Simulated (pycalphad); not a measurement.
CALPHAD calculation (pycalphad, COST 507 light-alloy database (1999)), 1 atm. These are 1990s assessments: newer ones move some temperatures and phases. Amounts are mole fractions of atoms. Diffusion is slow at the low end, where real alloys seldom reach equilibrium.

Problem. Give the equilibrium state of Mg-0.12Li-2.66Al (at.%) at 350 K.

Solution. HCP_A3, fraction 0.952, with 0.04 Li, 0.69 Al at.%; ALMG_GAMMA, fraction 0.046, with no Li, 41.4 Al at.%; ALLI, fraction 0.002, with 49.3 Li, 50.7 Al at.%.

Problem. Give the equilibrium state of Mg-0.12Li-2.66Al (at.%) at 875 K.

Solution. 
```
T = 875.00 K, P = 101325 Pa, N = 1 mol of atoms
G = -38995 J/mol, H = 16762 J/mol, S = 63.72 J/(mol K)  (SER reference)
chemical potentials (J/mol): Mg -38507, Li -90696, Al -54486
phase             fraction      x(Mg)      x(Li)      x(Al)
HCP_A3              0.9551     0.9749     0.0012     0.0239
LIQUID              0.0449     0.9145     0.0018     0.0837
```

Database names, with the compositions (at.%) that they take in these runs: ALMG_GAMMA: Mg 59 Al 41; ALLI: Al 51 Li 49. HCP_A3 is hcp. An entry "none" or "no" means that the model of the phase leaves that element out.
